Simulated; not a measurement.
Habitual settings against a tight run: YCo5 (P1, 6 atoms in the cell)

Self-consistent single point.

```xyz
6
Lattice="4.9276 0.0000 0.0000 -2.4638 4.2674 0.0000 0.0000 0.0000 3.9607" Properties=species:S:1:pos:R:3 pbc="T T T"
Y      0.0386    -0.0187    -0.0174
Co    -0.1299     2.8503     0.0528
Co     2.4434     1.4391     0.0637
Co     2.4668     0.0308     1.9089
Co     1.1913     2.1308     2.0350
Co    -1.0827     2.1025     1.8982
```
Moments meant for the start (each program seeds them in its own way; μB, in the order of the atoms Y Co Co Co Co Co): 0.0 3.0 3.0 3.0 3.0 3.0.

Computed with PBEsol, default PAW files made with PBE (plane waves).

Base settings: basis.ecutwfc = 420 eV; kpoints.mp_grid.grid = 5 5 5; hamiltonian.xc = pbesol; hamiltonian.pseudopotentials = {kind: paw} (the program's default PAW files); magnetization.spin_polarized = true; scf.occupations.method = methfessel_paxton; scf.occupations.width = 0.136 eV.

Tight run (finer mesh or higher cutoff; not a proven limit): basis.ecutwfc: 420 eV → 590 eV; kpoints.mp_grid.grid: 5 5 5 → 7 7 7; scf.convergence.dr2_threshold: default (1e-07 eV) → 1e-09 eV. It gave Fermi level (on the code's own zero) 15.63 eV; pressure -5.89 GPa; largest force (vector length) 1.695 eV/Å; size of the cell's spin moment 7.26 μB.

Quick runs, as changes from the base:
- A: the base itself
- B: basis.ecutwfc: 420 eV → 250 eV; kpoints.mp_grid.grid: 5 5 5 → 6 6 6; hamiltonian.xc: pbesol → lda [LDA (PW92)]
- C: basis.ecutwfc: 420 eV → 335 eV; kpoints.mp_grid.grid: 5 5 5 → 2 2 2; scf.occupations.method: methfessel_paxton → cold; scf.convergence.dr2_threshold: default (1e-07 eV) → 0.0001 eV
- D: basis.ecutwfc: 420 eV → 295 eV; kpoints.mp_grid.grid: 5 5 5 → 4 4 4; hamiltonian.xc: pbesol → lda; scf.occupations.method: methfessel_paxton → cold; scf.occupations.width: 0.136 eV → 0.272 eV; kpoints.mp_grid.shift: default → 0.5 0.5 0.5 [LDA (PW92)]
- E: basis.ecutwfc: 420 eV → 335 eV; kpoints.mp_grid.grid: 5 5 5 → 6 6 6; scf.convergence.dr2_threshold: default (1e-07 eV) → 0.0001 eV

Energies are extrapolated to zero smearing width, which holds to low order in the width alone.

Dashes: energy of B, D, another energy zero; time of C, under 30 s.

† marks runs with another functional, U, potentials or spin treatment: their distance from the tight run is not a convergence error alone.

The count of work is k-points × plane waves × bands × iterations; it is no time. Core times come from one kind of shared machine and are given to one figure; runs under 30 s give none.

Pressures in the table are the program's without its Pulay estimate, at a fixed set of plane waves; the tight run's value above holds the estimate.

The starting cell comes from a database of computed structures (which also holds hypothetical and non-ambient phases and stackings), without a prior relaxation at this level. Its atoms were displaced at random from the sites of space group no. 191. The magnetic order is the one reached from the typed start; others were not searched systematically. In the base run, with a pressure of about -6 GPa the cell is away from its equilibrium volume at this level. In the base run, forces exceed 1 eV/Å.

```
run  energy less tight (meV/atom)  pressure less tight (GPa)  largest miss in a force vector (eV/Å)  size of the net moment less tight (μB/atom)  count of work / tight  core time / tight (rough)
---  ----------------------------  -------------------------  -------------------------------------  -------------------------------------------  ---------------------  -------------------------
A                            -1.4                      -0.33                                  0.029                                        -0.02                   0.19                        0.2
B†                              –                    -240.16                                  1.457                                        -0.07                   0.15                        0.2
C                           121.1                     -10.52                                  0.305                                         0.10                  0.013                          –
D†                              –                     -64.70                                  0.196                                        -0.07                  0.056                       0.07
E                           100.3                     -12.77                                  0.059                                        -0.04                   0.16                        0.3
```

Among the runs at the tight run's level, the energy misses run from 1.4 to 121.1 meV/atom.

Left out of this page: 1 run of the series outside the window shown, repeating another row's setting, or not comparable.

Keys are those of the program.
